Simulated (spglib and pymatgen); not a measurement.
The cell below is in an arbitrary setting: basis, origin, orientation and order of atoms are not standard.

```xyz
5
Lattice="1.9437 -1.9437 -4.8813 1.9437 1.9437 4.8813 1.9437 -1.9437 4.8813" Properties=species:S:1:pos:R:3 pbc="T T T"
Co     2.0812    -1.6852    -3.2549
Co     2.0812    -1.6852     1.6264
Nd     4.0249    -1.6852     4.0671
P      4.0249    -1.6852     0.5328
P      2.0812     0.2585     2.7200
```

Q: What is the symmetry of this crystal? Give space group, standard cell and sites.

A: Tetragonal, point group 4/mmm, Pearson symbol tI10; the primitive cell holds 5 atoms. Sites, in one of the equivalent choices of origin:

Space group I4/mmm (No. 139); a = b = 3.8874 Å, c = 9.7627 Å, α = β = γ = 90.00°

| atom | site | symmetry | x | y | z |
|---|---|---|---|---|---|
| Nd | 2a | 4/mmm | 0.0000 | 0.0000 | 0.0000 |
| Co | 4d | -4m2 | 0.0000 | 0.5000 | 0.2500 |
| P | 4e | 4mm | 0.0000 | 0.0000 | 0.3620 |

Coordinates from mp-5622 of the Materials Project (computed, not measured). Analysis: spglib and pymatgen, 0.01 Å.
